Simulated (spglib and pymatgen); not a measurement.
Simulated powder pattern, Cu Kα, λ = 1.54184 Å (kinematic, ideal powder, no thermal factors, no anomalous dispersion; the 14 strongest lines at most, above 1 %, up to 2θ = 90°):

```tsv
2θ (°)	I/Imax (%)
33.49	24
36.03	68
39.32	100
40.22	90
40.69	22
44.09	23
45.34	12
61.53	24
63.79	23
66.36	31
70.36	27
76.42	13
81.68	12
84.59	16
```

**Question.** Pick the candidate that matches the pattern.
A) TcP3, Pnma (No. 62), a = 15.3642 Å, b = 3.1174 Å, c = 5.1331 Å, α = β = γ = 90.00°
B) TiTc, Pm-3m (No. 221), a = b = c = 3.0945 Å, α = β = γ = 90.00°
C) YN, Fm-3m (No. 225), a = b = c = 4.8967 Å, α = β = γ = 90.00°
D) YTc2, P6₃/mmc (No. 194), a = b = 5.3519 Å, c = 8.8697 Å, α = β = 90.00°, γ = 120.00°

**Answer.** D, YTc2, P6₃/mmc (No. 194), a = b = 5.3519 Å, c = 8.8697 Å, α = β = 90.00°, γ = 120.00°

Other candidates: TiTc, DFT-relaxed, Materials Project mp-11573; TcP3, DFT-relaxed, Materials Project mp-28029; YN, DFT-relaxed, Materials Project mp-2114.

The structure is the DFT-relaxed one (GGA, GGA+U or r2SCAN) of Materials Project entry mp-1102030. (spglib and pymatgen; tolerance 0.01 Å.)
